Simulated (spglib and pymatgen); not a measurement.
Film: CeTlCd, P6₃/mmc (No. 194), a = b = 5.0894 Å, c = 7.0258 Å, α = β = 90.00°, γ = 120.00°.

Substrate: GaAs, F-43m (No. 216), a = b = c = 5.7502 Å, α = β = γ = 90.00°; face (111).

Q: Find a small coincidence cell for low-index faces of CeTlCd on GaAs (111), and its misfit.

A: This is not unique; one that fits is lattice matching after Zur and McGill, cells up to 250 Å², about 3 % in length and 1 % in angle, strain as put on the film; geometry alone, chemistry at the interface ignored.

```csv
film face,film meshes,substrate meshes,area (Å²),side 1 (Å),side 2 (Å),angle (°),strain 1 (%),strain 2 (%)
(001),none,–,–,–,–,–,–,–
(100),4,10,143.2,7.04,20.33,90.0,+0.2,-0.1
(110),none,–,–,–,–,–,–,–
(101),none,–,–,–,–,–,–,–
```

GaAs: Coordinates from mp-2534 of the Materials Project (computed, not measured).

Coordinates from mp-1018668 of the Materials Project (computed, not measured). By spglib and pymatgen, symprec 0.01 Å.
